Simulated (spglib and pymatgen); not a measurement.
Here is the system:

```
CELL_PARAMETERS angstrom
      7.98270     0.00000     0.00000
     -3.99135     6.91322     0.00000
      0.00000     0.00000     7.18166
ATOMIC_POSITIONS crystal
  Al 0.66667 0.33333 0.44538
  Al 0.33333 0.66667 0.55462
  Al 0.33333 0.66667 0.94538
  Al 0.66667 0.33333 0.05462
  H  0.83543 0.01231 0.25000
  H  0.16457 0.98769 0.75000
  H  0.82312 0.83543 0.75000
  H  0.17688 0.16457 0.25000
  H  0.98769 0.82312 0.25000
  H  0.01231 0.17688 0.75000
  P  0.04937 0.68657 0.25000
  P  0.95063 0.31343 0.75000
  P  0.36280 0.04937 0.75000
  P  0.63720 0.95063 0.25000
  P  0.31343 0.36280 0.25000
  P  0.68657 0.63720 0.75000
  O  0.51674 0.37850 0.25000
  O  0.48326 0.62150 0.75000
  O  0.13824 0.51674 0.75000
  O  0.86176 0.48326 0.25000
  O  0.62150 0.13824 0.25000
  O  0.37850 0.86176 0.75000
  O  0.71863 0.55471 0.57129
  O  0.28137 0.44529 0.42871
  O  0.16392 0.71863 0.07129
  O  0.83608 0.28137 0.92871
  O  0.44529 0.16392 0.57129
  O  0.55471 0.83608 0.42871
  O  0.28137 0.44529 0.07129
  O  0.71863 0.55471 0.92871
  O  0.83608 0.28137 0.57129
  O  0.16392 0.71863 0.42871
  O  0.55471 0.83608 0.07129
  O  0.44529 0.16392 0.92871
```

**Question.** Find the space group, the conventional cell and the occupied Wyckoff positions.

**Answer.** Hexagonal, point group 6/m, Pearson symbol hP34; the primitive cell holds 34 atoms. Sites, in one of the equivalent choices of origin:

Space group P6₃/m (No. 176); a = b = 7.983 Å, c = 7.182 Å, α = β = 90.00°, γ = 120.00°

```csv
atom,site,symmetry,x,y,z
Al,4f,3..,0.6667,0.3333,0.0546
H,6h,m..,0.1769,0.1646,0.2500
P,6h,m..,0.3134,0.3628,0.2500
O,6h,m..,0.6215,0.1382,0.2500
O,12i,1,0.2814,0.4453,0.0713
```

Coordinates from mp-23995 of the Materials Project (computed, not measured). Worked out with spglib and pymatgen to 0.01 Å.
